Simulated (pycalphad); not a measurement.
An equivalent pycalphad script:

```python
from pycalphad import Database, equilibrium, calculate, variables as v
import numpy as np
db = Database('COST507.tdb')
comps = ['MG', 'ZN', 'VA']
phases = ['HCP_A3', 'HCP_ZN', 'LAVES_C14', 'LIQUID', 'MG2ZN11', 'MG2ZN3', 'MG7ZN3', 'MGZN', 'MGZN2']
eq = equilibrium(db, comps, phases, {v.X('ZN'): 0.273, v.T: np.arange(1150, 349, -40), v.P: 101325, v.N: 1}, output=['HM', 'SM'])
```

Source of the numbers: pycalphad with the COST 507 light-alloy database (1999); pressure 1 atm. The database dates from 1999; later assessments differ in places, in temperatures and in the compounds included. Amounts are mole fractions of atoms.

Results at three of the temperatures:

```
T = 590.00 K, P = 101325 Pa, N = 1 mol of atoms
G = -27904 J/mol, H = 2992 J/mol, S = 52.37 J/(mol K)  (SER reference)
chemical potentials (J/mol): Mg -22278, Zn -42884
phase             fraction      x(Mg)      x(Zn)
HCP_A3              0.5000     0.9740     0.0260
MGZN                0.5000     0.4800     0.5200
```

```
T = 390.00 K, P = 101325 Pa, N = 1 mol of atoms
G = -18522 J/mol, H = -2590 J/mol, S = 40.85 J/(mol K)  (SER reference)
chemical potentials (J/mol): Mg -13084, Zn -33002
phase             fraction      x(Mg)      x(Zn)
MGZN                0.5202     0.4800     0.5200
HCP_A3              0.4798     0.9948     0.0052
```

```
T = 350.00 K, P = 101325 Pa, N = 1 mol of atoms
G = -16944 J/mol, H = -3641 J/mol, S = 38.01 J/(mol K)  (SER reference)
chemical potentials (J/mol): Mg -11551, Zn -31305
phase             fraction      x(Mg)      x(Zn)
MGZN                0.5222     0.4800     0.5200
HCP_A3              0.4778     0.9969     0.0031
```

Changes of the phase set, refined by bisection:

```tsv
T (K)	phases above	phases below
639.7	liquid	hcp + liquid
614.2	hcp + liquid	hcp + MG7ZN3
595 ± 5	hcp + MG7ZN3	hcp + MGZN
```

Database names, with the compositions (at.%) that they take in these runs: MGZN: Zn 52 Mg 48. HCP_A3 is hcp.
